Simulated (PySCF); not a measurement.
Gas-phase reaction: (CH3)2SiH2 + 2 C2H2 (acetylene) ⇌ SiH4 + 2 C3H4 (cyclic)

Energies from PySCF, thermal terms from the rigid-rotor harmonic-oscillator model, ideal gas at 1 bar. † marks an energy on the PBE0/def2-TZVP geometry and frequencies; other levels use their own. MP2 and CCSD(T) freeze the core. 6-31G* has spherical d functions here. All species are closed-shell singlets. B3LYP is the form with VWN-RPA correlation. MP2 isn't extrapolated to the basis-set limit. CCSD(T) isn't extrapolated to the basis-set limit.

```csv
level,"ΔH°(298 K), kJ"
B3LYP/6-31G*,?
BLYP/def2-TZVP†,216
CCSD(T)/def2-SVP†,182
CCSD(T)/def2-TZVPP†,?
HF/def2-TZVP†,236
M06-2X/def2-TZVP†,191
MP2/def2-SVP†,?
PBE0/def2-SVP†,135
r2SCAN/def2-TZVP†,?
LDA/def2-TZVP†,144
```

Q: What belongs in the gaps?

A: 
- B3LYP/6-31G*, ΔH°(298 K), kJ: 170
- CCSD(T)/def2-TZVPP†, ΔH°(298 K), kJ: 225
- MP2/def2-SVP†, ΔH°(298 K), kJ: 187
- r2SCAN/def2-TZVP†, ΔH°(298 K), kJ: 195
